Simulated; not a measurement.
A set of cells, compared by their work function (top / bottom face where they differ).

Cell A: a slab of TaN (rock salt, Fm-3m) cut along (100), 34 atoms, square cell of 6.25 Å (39.0 Å²), symmetry Cm within 0.02 Å, 9.6 Å thick under 16 Å of vacuum, in-plane vectors held at the crystal's; planes from bottom to top: Ta4N4 × 4 | O | H; added, foreign or displaced atoms, above the top plane: OH bound through O to 1 Ta at 1.96 Å; partly filled levels (a metallic host or states in the gap) with PBE; spin state with PBE: no moments, k-point mesh 4×4×1.
```
CELL_PARAMETERS angstrom
      6.24556     0.00000     0.00000
      0.00000     6.24556     0.00000
      0.00000     0.00000    25.74611
ATOMIC_POSITIONS crystal
  Ta 0.00395 0.00395 0.31672
  N  0.24897 0.24897 0.29939
  N  0.01145 0.01145 0.39760
  Ta 0.25725 0.25725 0.39337
  Ta 0.99032 0.99032 0.48543
  N  0.23856 0.23856 0.48020
  N  0.99778 0.99778 0.57062
  Ta 0.25999 0.25999 0.57357
  Ta 0.00897 0.49964 0.31743
  N  0.25393 0.75213 0.30422
  N  0.98321 0.48323 0.39875
  Ta 0.23597 0.73691 0.39449
  Ta 0.01362 0.51518 0.48512
  N  0.26741 0.76583 0.48057
  N  0.99253 0.49490 0.57289
  Ta 0.24714 0.73954 0.56235
  Ta 0.49964 0.00897 0.31743
  N  0.75213 0.25393 0.30422
  N  0.48323 0.98321 0.39875
  Ta 0.73691 0.23597 0.39449
  Ta 0.51518 0.01362 0.48512
  N  0.76583 0.26741 0.48057
  N  0.49490 0.99253 0.57289
  Ta 0.73954 0.24714 0.56235
  Ta 0.49432 0.49432 0.31788
  N  0.75004 0.75004 0.30754
  N  0.51033 0.51033 0.40094
  Ta 0.76061 0.76061 0.39635
  Ta 0.48700 0.48700 0.48927
  N  0.73564 0.73564 0.48226
  N  0.50548 0.50548 0.58080
  Ta 0.74143 0.74143 0.56329
  O  0.24423 0.24423 0.64968
  H  0.33473 0.33473 0.67093
```

Cell B: a slab of TaN (rock salt, Fm-3m) cut along (100), 10 atoms, square cell of 3.12 Å (9.8 Å²), symmetry Cm within 0.02 Å, 9.4 Å thick under 16 Å of vacuum, in-plane vectors held at the crystal's; planes from bottom to top: TaN × 4 | O | H; added, foreign or displaced atoms, above the top plane: OH bound through O to 1 Ta at 1.93 Å; partly filled levels (a metallic host or states in the gap) with PBE; spin state with PBE: no moments, k-point mesh 9×9×1.
```
CELL_PARAMETERS angstrom
      3.12278     0.00000     0.00000
      0.00000     3.12278     0.00000
      0.00000     0.00000    25.74611
ATOMIC_POSITIONS crystal
  Ta 0.99245 0.99245 0.31990
  N  0.49270 0.49270 0.30512
  N  0.99384 0.99384 0.40091
  Ta 0.49366 0.49366 0.39736
  Ta 0.99066 0.99066 0.48852
  N  0.48977 0.48977 0.48393
  N  0.99528 0.99528 0.57319
  Ta 0.49643 0.49643 0.57503
  O  0.49331 0.49331 0.65012
  H  0.68635 0.68635 0.66842
```

Computed with an electronic-structure code (plane waves, PAW), its PAW set soft_1, cutoff 420 eV, 500 eV for r2SCAN. The structures are at rest with PBE, within the held lattices; other levels are single points on them. Neutral cells; Fermi-Dirac smearing of at most 0.05 eV in the solids, energies taken to zero width. The lattices are those relaxed with PBE, so at other levels the solids can be strained, which adds to the spread. Larger cells are relaxed from a start prepared with the learned potential CHGNet, on a coarser mesh till forces fall under 0.03 eV/Å, which some starts already meet. The structures are the rest points that the relaxations reached, not proven lowest. The runs are scalar-relativistic, without spin-orbit coupling. Values are for these cell sizes. A dispersion term ran beside these levels; it doesn't touch the electrons. Vacuum level less Fermi level; the slabs are metallic.

Q: What does r2SCAN give for the work function (top / bottom face where they differ) of each cell (eV)?

A: 
```tsv
system	r2SCAN
A	3.42 / 2.88
B	4.52 / 3.10
```

With r2SCAN the top face's value of B exceeds that of A by 1.1 eV.

Q: Does the picture change with the functional?

A: 
```csv
system,PBE
A,3.48 / 3.01
B,4.42 / 3.18
```

With PBE the top face's value of B exceeds that of A by 0.94 eV.

The program is an electronic-structure code.
